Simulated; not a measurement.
Input file for the program: R-r2SCAN/def2-TZVPPD on PH3 (SMILES P) with ghost functions, monomers drawn apart or pushed together. Files ending in .json are basis or fitting sets from the Basis Set Exchange.

Input for the program:
```yaml
crystal:
  periodic: [false, false, false]
  atoms:
    - {symbol: P, position_ang: [-0.46283783, -0.26473773, -0.37226288]}
    - {symbol: H, position_ang: [0.86824069, 0.18492822, -0.52117935]}
    - {symbol: H, position_ang: [-0.71969000, -0.34559994, -1.76635314]}
    - {symbol: H, position_ang: [-1.00911237, 1.02969466, -0.22386167]}
basis:
  gaussian:
    orbitals: def2-TZVPPD.json
    ghost_atoms:
      - {symbol: N, position_ang: [-0.11312337, -1.11992184, 4.10085069]}
      - {symbol: C, position_ang: [0.45805452, 0.07985563, 4.34690105]}
      - {symbol: O, position_ang: [0.69033060, 0.92479061, 3.50739282]}
      - {symbol: H, position_ang: [-0.37503037, -1.35343655, 3.15243380]}
      - {symbol: H, position_ang: [-0.27823164, -1.77675371, 4.84241395]}
      - {symbol: H, position_ang: [0.70192094, 0.22740125, 5.41475311]}
hamiltonian:
  xc: {name: r2SCAN}
scf: {lower_state_search: off}
```

The head of its log:

```
Functional definition: r2SCAN
[...]
these checks for a lower state are left out or cut short: stability, starts, cluster_reference, orbital_swaps, neighbouring_geometries, increment
integrals: 0.17 GiB planned
1164 factors; their error is unknown
mean field: 1.22 GiB planned
mean field evaluation 1: about -9336.1593 eV, gradient 1.4e1 eV
mean field evaluation 2: about -9336.4665 eV, gradient 1.2e1 eV
```

### Question
Give the final energy of this run.

### Answer
-343.1206 hartree.
